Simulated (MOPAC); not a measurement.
MOPAC input (PM3):

```
PM3 1SCF GEO-OK AUX(PRECISION=9) THREADS=1
HNa

Na   -0.00000000 1   -0.00000000 1   -0.15683307 1
H     0.00000000 1    0.00000000 1    1.72516373 1
```

From the last part of the output:

```
                                                       MOPAC v23.2.5 Linux

          FINAL HEAT OF FORMATION =         33.83034 KCAL/MOL =     141.54615 KJ/MOL

          COSMO AREA              =         90.05 SQUARE ANGSTROMS
          COSMO VOLUME            =         79.87 CUBIC ANGSTROMS

          IONIZATION POTENTIAL    =          8.410267 EV
          HOMO LUMO ENERGIES (EV) =         -8.410  0.114
          NO. OF FILLED LEVELS    =          1
          MOLECULAR WEIGHT        =         23.9977         POINT GROUP:  C*v

          MOLECULAR DIMENSIONS (Angstroms)

            Atom       Atom       Distance
            H     2   Na     1     1.88200
            H     2   Na     1     0.00000
           Na     1    H     2     0.00000

          SCF CALCULATIONS        =          1

   ATOM   CHEMICAL          X               Y               Z
  NUMBER   SYMBOL      (ANGSTROMS)     (ANGSTROMS)     (ANGSTROMS)

     1      Na         -0.00000000  *  -0.00000000  *  -0.15683307  *
     2       H          0.00000000  *   0.00000000  *   1.72516373  *

                             CARTESIAN COORDINATES

   1   Na       -0.000000000    -0.000000000    -0.156833070
   2    H        0.000000000     0.000000000     1.725163730

           Empirical Formula: H Na  =     2 atoms

      MOLECULAR POINT GROUP   :   C*v

                  EIGENVALUES
  -8.41027   0.11380   0.11380   2.70978   3.90821

              NET ATOMIC CHARGES AND DIPOLE CONTRIBUTIONS

  ATOM NO.   TYPE          CHARGE      No. of ELECS.   s-Pop       p-Pop
    1         Na           0.398979        0.6010     0.05055     0.55047
    2          H          -0.398979        1.3990     1.39898
 DIPOLE           X         Y         Z       TOTAL
 POINT-CHG.     0.000     0.000    -3.607     3.607
 HYBRID         0.000     0.000    -0.351     0.351
 SUM            0.000     0.000    -3.957     3.957

          ATOMIC ORBITAL ELECTRON POPULATIONS

     Atom    s        px        py        pz
    1 Na   0.05055   0.00000   0.00000   0.55047
    2  H   1.39898

 **********************
 *                    *
 * JOB ENDED NORMALLY *
 *                    *
 **********************

 == MOPAC DONE ==
```
